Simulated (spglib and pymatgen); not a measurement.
**LiCoNiO₄ in Imma**

```cif
data_Co4Li4Ni4O16
_chemical_formula_sum 'Li4 Co4 Ni4 O16'
_space_group_name_H-M_alt 'Imma'
_space_group_IT_number 74
_space_group_name_Hall '-I 2b 2'
_cell_length_a 5.69608
_cell_length_b 5.71217
_cell_length_c 8.03329
_cell_angle_alpha 90.000
_cell_angle_beta 90.000
_cell_angle_gamma 90.000
loop_
_atom_site_label
_atom_site_type_symbol
_atom_site_symmetry_multiplicity
_atom_site_Wyckoff_symbol
_atom_site_fract_x
_atom_site_fract_y
_atom_site_fract_z
_atom_site_occupancy
Li1 Li 4 e 0.00000 0.75000 0.12082 1
Co1 Co 4 b 0.00000 0.00000 0.50000 1
Ni1 Ni 4 c 0.25000 0.25000 0.25000 1
O1 O 8 i 0.27658 0.25000 0.01551 1
O2 O 8 h 0.00000 0.02973 0.26223 1
```

Question: Do the factor-group analysis of the Γ-point phonons.

Answer: Point group mmm, 14 atoms in the primitive cell, 42 modes. Γ = 5Ag + 2B1g + 4B2g + 4B3g + 4Au + 9B1u + 7B2u + 7B3u. Acoustic: B1u + B2u + B3u. IR active: 8B1u + 6B2u + 6B3u. Raman active: 5Ag + 2B1g + 4B2g + 4B3g. Silent: 4Au. (Labels as in phonopy's character tables, standard setting.)

The structure is the DFT-relaxed one (GGA, GGA+U or r2SCAN) of Materials Project entry mp-754509. By spglib and pymatgen, symprec 0.01 Å.
